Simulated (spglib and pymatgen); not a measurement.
Space group Pmmn, origin choice 1 (No. 59); a = 4.5916 Å, b = 5.5701 Å, c = 4.8936 Å, α = β = γ = 90.00°

```csv
atom,site,symmetry,x,y,z
Ta,2a,mm2,0.0000,0.0000,0.3401
Pt,4e,m..,0.5000,0.2499,0.1660
Pt,2b,mm2,0.0000,0.5000,0.3417
```

Problem. Compute the powder pattern for Co Kα radiation (λ = 1.79026 Å).

Solution. Simulated powder pattern, Co Kα, λ = 1.79026 Å (kinematic, ideal powder, no thermal factors, no anomalous dispersion; the 30 strongest lines at most, above 1 %, up to 2θ = 90°):

```tsv
2θ (°)	d (Å)	I/Imax (%)	hkl
42.92	2.447	10	(002)
43.41	2.421	27	(021)
45.90	2.296	42	(200)
48.98	2.159	56	(102)
49.42	2.141	100	(121)
64.64	1.674	6.6	(202)
65.01	1.666	17	(221)
78.98	1.408	19	(023)
80.00	1.393	9.2	(040)
87.23	1.298	12	(302)
87.57	1.294	22	(321)
```

Structure: Materials Project mp-30850, relaxed with DFT. Analysis: spglib and pymatgen, 0.01 Å.
